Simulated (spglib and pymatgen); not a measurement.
```cif
data_Cd2Dy
_chemical_formula_sum 'Dy1 Cd2'
_space_group_name_H-M_alt 'P6/mmm'
_space_group_IT_number 191
_space_group_name_Hall '-P 6 2'
_cell_length_a 4.91029
_cell_length_b 4.91029
_cell_length_c 3.47193
_cell_angle_alpha 90.000
_cell_angle_beta 90.000
_cell_angle_gamma 120.000
loop_
_atom_site_label
_atom_site_type_symbol
_atom_site_symmetry_multiplicity
_atom_site_Wyckoff_symbol
_atom_site_fract_x
_atom_site_fract_y
_atom_site_fract_z
_atom_site_occupancy
Dy1 Dy 1 a 0.00000 0.00000 0.00000 1
Cd1 Cd 2 d 0.33333 0.66667 0.50000 1
```

Q: List the strongest reflections for Cu Kα radiation (λ = 1.54184 Å).

A: Simulated powder pattern, Cu Kα, λ = 1.54184 Å (kinematic, ideal powder, no thermal factors, no anomalous dispersion; the 30 strongest lines at most, above 1 %, up to 2θ = 90°):

```json
[
 {"2θ (°)": "20.89", "I/Imax (%)": "4.1", "hkl": "(1 0 -1 0)"},
 {"2θ (°)": "25.66", "I/Imax (%)": "2.1", "hkl": "(0001)"},
 {"2θ (°)": "33.32", "I/Imax (%)": "100", "hkl": "(1 0 -1 1)"},
 {"2θ (°)": "36.60", "I/Imax (%)": "78", "hkl": "(1 1 -2 0)"},
 {"2θ (°)": "45.24", "I/Imax (%)": "2.3", "hkl": "(1 1 -2 1)"},
 {"2θ (°)": "50.32", "I/Imax (%)": "31", "hkl": "(2 0 -2 1)"},
 {"2θ (°)": "52.73", "I/Imax (%)": "8.9", "hkl": "(0002)"},
 {"2θ (°)": "57.33", "I/Imax (%)": "1.4", "hkl": "(2 1 -3 0)+(1 0 -1 2)"},
 {"2θ (°)": "63.81", "I/Imax (%)": "30", "hkl": "(2 1 -3 1)"},
 {"2θ (°)": "65.90", "I/Imax (%)": "40", "hkl": "(1 1 -2 2)+(3 0 -3 0)"},
 {"2θ (°)": "77.81", "I/Imax (%)": "8.3", "hkl": "(2 2 -4 0)"},
 {"2θ (°)": "87.31", "I/Imax (%)": "19", "hkl": "(3 1 -4 1)+(1 0 -1 3)"},
 {"2θ (°)": "89.20", "I/Imax (%)": "12", "hkl": "(3 0 -3 2)"}
]
```

Coordinates from mp-11294 of the Materials Project (computed, not measured). (spglib and pymatgen; tolerance 0.01 Å.)
